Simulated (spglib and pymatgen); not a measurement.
Ce7Ir3 in P6₃mc

```cif
data_Ce14Ir6
_chemical_formula_sum 'Ce14 Ir6'
_space_group_name_H-M_alt 'P63mc'
_space_group_IT_number 186
_space_group_name_Hall 'P 6c -2c'
_cell_length_a 9.88041
_cell_length_b 9.88041
_cell_length_c 6.13729
_cell_angle_alpha 90.000
_cell_angle_beta 90.000
_cell_angle_gamma 120.000
loop_
_atom_site_label
_atom_site_type_symbol
_atom_site_symmetry_multiplicity
_atom_site_Wyckoff_symbol
_atom_site_fract_x
_atom_site_fract_y
_atom_site_fract_z
_atom_site_occupancy
Ce1 Ce 2 b 0.33333 0.66667 0.04658 1
Ce2 Ce 6 c 0.12838 0.25677 0.25248 1
Ce3 Ce 6 c 0.53751 0.07502 0.04397 1
Ir1 Ir 6 c 0.37369 0.18684 0.30165 1
```

Problem. Describe the stacking of atomic layers parallel to (100) and the surface mesh of an ideal cut.

Solution. Surface mesh 6.137 Å × 9.880 Å, angle 90.0°, area 60.64 Å². The stacking repeats (up to a lateral shift) every 8.557 Å. Layers (atoms within 0.1 Å grouped), per mesh:

| layer | height (Å) | atoms | gap to next (Å) |
|---|---|---|---|
| 1 | 0.00 | Ce | 0.46 |
| 2 | 0.46 | Ce2 | 0.50 |
| 3 | 0.96 | Ir2 | 0.60 |
| 4 | 1.56 | Ce | 0.66 |
| 5 | 2.21 | Ce | 0.35 |
| 6 | 2.56 | Ir | 0.76 |
| 7 | 3.32 | Ce2 | 0.64 |
| 8 | 3.96 | Ce2 | 0.76 |
| 9 | 4.72 | Ir | 0.35 |
| 10 | 5.06 | Ce | 0.66 |
| 11 | 5.72 | Ce | 0.60 |
| 12 | 6.32 | Ir2 | 0.50 |
| 13 | 6.82 | Ce2 | 0.46 |
| 14 | 7.27 | Ce | 1.28 |

Coordinates from mp-1106112 of the Materials Project (computed, not measured). Worked out with spglib and pymatgen to 0.01 Å.
